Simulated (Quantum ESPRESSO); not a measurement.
Field gradients of Cs$_{2}$InBiBr$_{6}$ from the PAW reconstruction of the field gradient on a scalar-relativistic PBE ground state (a modified build of Quantum ESPRESSO, JTH datasets). The input of pw.x:

```
&CONTROL
  calculation = 'scf'
  prefix = 'x'
  pseudo_dir = './pseudo'
  outdir = './out'
  tprnfor = .true.
/
&SYSTEM
  ibrav = 0
  nat = 10
  ntyp = 4
  ecutwfc = 40
  ecutrho = 160
  occupations = 'fixed'
  nbnd = 48
/
&ELECTRONS
  conv_thr = 1e-11
/
ATOMIC_SPECIES
Cs 132.905 Cs.GGA_PBE-JTH.UPF
In 114.818 In.GGA_PBE-JTH.UPF
Bi 208.980 Bi.GGA_PBE-JTH.UPF
Br 79.904 Br.GGA_PBE-JTH.UPF
CELL_PARAMETERS angstrom
    0.000000000000     5.975295000000     5.975295000000
    5.975295000000     0.000000000000     5.975295000000
    5.975295000000     5.975295000000     0.000000000000
ATOMIC_POSITIONS crystal
Cs     0.750000000000     0.750000000000     0.750000000000
Cs     0.250000000000     0.250000000000     0.250000000000
In     0.500000000000     0.500000000000     0.500000000000
Bi     0.000000000000     0.000000000000     0.000000000000
Br     0.758460000000     0.241540000000     0.241540000000
Br     0.241540000000     0.758460000000     0.758460000000
Br     0.241540000000     0.758460000000     0.241540000000
Br     0.758460000000     0.241540000000     0.758460000000
Br     0.241540000000     0.241540000000     0.758460000000
Br     0.758460000000     0.758460000000     0.241540000000
K_POINTS automatic
4 4 4 0 0 0
```
The geometry is a computed Materials Project entry, not a measured one. It is Cs2InBiBr6 in Fm-3m; whether this form has been observed was not checked. Stability against distortions was not tested.

Vzz is the sum of three terms, each taken along its main axis: the smooth valence density, the ions (nucleus and frozen core) with the augmentation charges of all other spheres, and the all-electron minus smooth density in the atom's own sphere. The split hangs on the datasets.  Cores are frozen. Against all-electron runs on small test molecules, this scheme's |Vzz| missed by −5 % on Br.

```
site                          smooth valence density  ions and other spheres  own sphere  Vzz (a.u.)
----------------------------  ----------------------  ----------------------  ----------  ----------
Br (atoms 5, 6, 7, 8, 9, 10)                  -0.076                   0.146         [?]         [?]
```

**Question.** Complete the blanks.

**Answer.** 
- Br (atoms 5, 6, 7, 8, 9, 10), own sphere: 2.526
- Br (atoms 5, 6, 7, 8, 9, 10), Vzz (a.u.): 2.596
